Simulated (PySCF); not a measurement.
Level of theory: PBE-D3(BJ)/def2-TZVP // BP86-D3(BJ)/def2-SVP (PySCF). Gas-phase values, no solvent. One relaxed conformer stands for a flexible species; it need not be the lowest. 

Reference species: [V(=O)(OH)3] (neutral, multiplicity 1).

```json
{
 "coordination_number": "4",
 "mean_distance_from_the_central_atom_to_its_bonded_neighbours": "1.726 Å"
}
```

Changed species: [Zr(OH)4] (M = Zr; the reference has M = V, oxo).

Task: What does the change do to the coordination number and mean distance from the central atom to its bonded neighbours?

Result: the coordination number is nearly the same; the mean distance from the central atom to its bonded neighbours increases by 0.214 Å, to 1.940 Å.
